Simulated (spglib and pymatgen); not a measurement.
This cell was written in a non-standard basis with a shifted origin.

```
In2Au3
1.0
    4.62021     0.00000     0.00000
   -2.31010     4.00122     0.00000
   -6.93031     4.00122     5.74620
Au In
3 2
Direct
  0.68549   0.86020   0.27157
  0.15870   0.38699   0.07811
  0.21229   0.33340   0.46503
  0.67383   0.87186   0.59324
  0.69716   0.84853   0.94990
```

Question: Determine the space group and list the independent atoms.

Answer: Trigonal, point group -3m, Pearson symbol hP5; the primitive cell holds 5 atoms. Sites, in one of the equivalent choices of origin:

Space group P-3m1 (No. 164); a = 4.620 Å, b = 4.620 Å, c = 5.746 Å, α = 90.00°, β = 90.00°, γ = 120.00°

```json
[
 {"atom": "In", "site": "2d", "symmetry": "3m.", "x": "0.6667", "y": "0.3333", "z": "0.3217"},
 {"atom": "Au", "site": "2d", "symmetry": "3m.", "x": "0.3333", "y": "0.6667", "z": "0.1935"},
 {"atom": "Au", "site": "1a", "symmetry": "-3m.", "x": "0.0000", "y": "0.0000", "z": "0.0000"}
]
```

The structure is the DFT-relaxed one (GGA, GGA+U or r2SCAN) of Materials Project entry mp-1017579. By spglib and pymatgen, symprec 0.01 Å.
